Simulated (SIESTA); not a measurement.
**Refining one setting for TeH6O6 (P1, 13 atoms in the cell)**

```
CELL_PARAMETERS angstrom
      5.56750     0.00000     0.00000
     -2.54749     4.96770     0.00000
     -2.70142    -1.63058     4.74542
ATOMIC_POSITIONS crystal
  Te 0.01047 0.00751 0.00236
  H  0.97208 0.37585 0.77804
  H  0.60006 0.18073 0.22112
  H  0.94456 0.75948 0.57357
  H  0.01660 0.60898 0.20539
  H  0.42181 0.79829 0.81610
  H  0.16864 0.33883 0.42239
  O  0.00412 0.22452 0.74696
  O  0.47590 0.25022 0.25636
  O  0.04795 0.76377 0.77064
  O  0.01688 0.78212 0.25737
  O  0.53710 0.75291 0.75021
  O  0.99238 0.26103 0.22742
```

Method of the run: GGA PBEsol, numerical atomic orbitals DZP, PseudoDojo PBEsol standard norm-conserving potentials (rewritten from UPF to PSML) run with SIESTA 5.4.2.

The starting cell comes from a database of computed structures (which also holds hypothetical and non-ambient phases and stackings), without a prior relaxation at this level. Its atoms were displaced at random from the sites of space group no. 1. Spin-orbit coupling is off. Values carry the incompleteness of an atom-centred basis. In the base run, with a pressure of about 3 GPa the cell is away from its equilibrium volume at this level. In the base run, forces exceed 1 eV/Å.

Held fixed: XC.functional = GGA; XC.authors = PBEsol; potentials = PseudoDojo PBEsol standard; PAO.BasisSize = DZP; PAO.EnergyShift = 0.01 Ry; MeshCutoff = 350 Ry; OccupationFunction = FD; ElectronicTemperature = 10 K; MaxSCFIterations = 150; SCF.Mixer.Method = Pulay; SCF.Mixer.Weight = 0.25; SCF.Mixer.History = 8; SCF.DM.Tolerance = 1.0E-04.

ΔF is the free energy per atom less that of the last row (20 17 17).

```json
[
 {"kgrid.MonkhorstPack": "1 1 1", "ΔF (meV/atom)": "340.9", "pressure (GPa)": "9.22", "largest force (eV/Å)": "1.772", "gap on the mesh (eV)": "–", "k-points": "1"},
 {"kgrid.MonkhorstPack": "2 2 2", "ΔF (meV/atom)": "6.5", "pressure (GPa)": "3.21", "largest force (eV/Å)": "2.271", "gap on the mesh (eV)": "1.593", "k-points": "8"},
 {"kgrid.MonkhorstPack": "3 2 2", "ΔF (meV/atom)": "2.7", "pressure (GPa)": "3.18", "largest force (eV/Å)": "2.284", "gap on the mesh (eV)": "1.598", "k-points": "8"},
 {"kgrid.MonkhorstPack": "3 3 3", "ΔF (meV/atom)": "0.27", "pressure (GPa)": "3.15", "largest force (eV/Å)": "2.299", "gap on the mesh (eV)": "1.598", "k-points": "14"},
 {"kgrid.MonkhorstPack": "4 3 3", "ΔF (meV/atom)": "0.12", "pressure (GPa)": "3.15", "largest force (eV/Å)": "2.300", "gap on the mesh (eV)": "1.598", "k-points": "20"},
 {"kgrid.MonkhorstPack": "5 4 4", "ΔF (meV/atom)": "0.01", "pressure (GPa)": "3.15", "largest force (eV/Å)": "2.301", "gap on the mesh (eV)": "1.598", "k-points": "44"},
 {"kgrid.MonkhorstPack": "6 5 5", "ΔF (meV/atom)": "0.00", "pressure (GPa)": "3.15", "largest force (eV/Å)": "2.301", "gap on the mesh (eV)": "1.598", "k-points": "78"},
 {"kgrid.MonkhorstPack": "7 6 6", "ΔF (meV/atom)": "0.00", "pressure (GPa)": "3.15", "largest force (eV/Å)": "2.301", "gap on the mesh (eV)": "1.598", "k-points": "132"},
 {"kgrid.MonkhorstPack": "8 7 7", "ΔF (meV/atom)": "0.00", "pressure (GPa)": "3.15", "largest force (eV/Å)": "2.301", "gap on the mesh (eV)": "1.598", "k-points": "200"},
 {"kgrid.MonkhorstPack": "9 8 8", "ΔF (meV/atom)": "0.00", "pressure (GPa)": "3.15", "largest force (eV/Å)": "2.301", "gap on the mesh (eV)": "1.598", "k-points": "296"},
 {"kgrid.MonkhorstPack": "11 9 9", "ΔF (meV/atom)": "0.00", "pressure (GPa)": "3.15", "largest force (eV/Å)": "2.301", "gap on the mesh (eV)": "1.598", "k-points": "446"},
 {"kgrid.MonkhorstPack": "13 11 11", "ΔF (meV/atom)": "0.00", "pressure (GPa)": "3.15", "largest force (eV/Å)": "2.301", "gap on the mesh (eV)": "1.598", "k-points": "787"},
 {"kgrid.MonkhorstPack": "16 14 14", "ΔF (meV/atom)": "0.00", "pressure (GPa)": "3.15", "largest force (eV/Å)": "2.301", "gap on the mesh (eV)": "1.598", "k-points": "1680"},
 {"kgrid.MonkhorstPack": "20 17 17", "ΔF (meV/atom)": "0.00", "pressure (GPa)": "3.15", "largest force (eV/Å)": "2.301", "gap on the mesh (eV)": "1.598", "k-points": "2899"}
]
```

Pressure within 0.5 GPa of the last row: from kgrid.MonkhorstPack = 2 2 2 on; the one before it is off by 6.1 GPa. The value it settles on is 3.2 GPa at this level of theory and with the other settings as held.

Gap on the mesh within 0.05 eV of the last row: from kgrid.MonkhorstPack = 2 2 2 on.

Gaps are taken between levels on the mesh.
